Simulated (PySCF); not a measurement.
Gas-phase reaction: i-Si₄H₁₀ + F = SiHF + 3 SiH₃

Energies from PySCF, thermal terms from the rigid-rotor harmonic-oscillator model, ideal gas at 1 bar. † marks an energy on the PBE0/def2-TZVP geometry and frequencies; other levels use their own. MP2 freezes the core. 6-31G* has spherical d functions here. Open shells (unrestricted): F (multiplicity 2), SiH₃ (multiplicity 2); the rest are closed-shell singlets. Spin-orbit splitting is ignored; it lowers the true energy and changes the entropy of F. B3LYP is the form with VWN-RPA correlation. SiHF: computed as isolated molecules; such fragments, hydroxides, amides, oligomers or adducts are transient or little studied in the gas. MP2 isn't extrapolated to the basis-set limit.

PBE0/def2-TZVP gives ΔH°(298 K) = 224 kJ.

Question: What do MP2/def2-SVP†, B3LYP/6-31G*, B3LYP/def2-TZVP† give?

Answer: MP2/def2-SVP†: 200 kJ; B3LYP/6-31G*: 179 kJ; B3LYP/def2-TZVP†: 163 kJ. For scale, ΔH°(298 K) is 224 kJ at this level, 214 kJ at ωB97M-V/def2-TZVP†, and runs from 126 to 246 kJ over the 17 levels computed († marks an energy on the PBE0/def2-TZVP geometry).
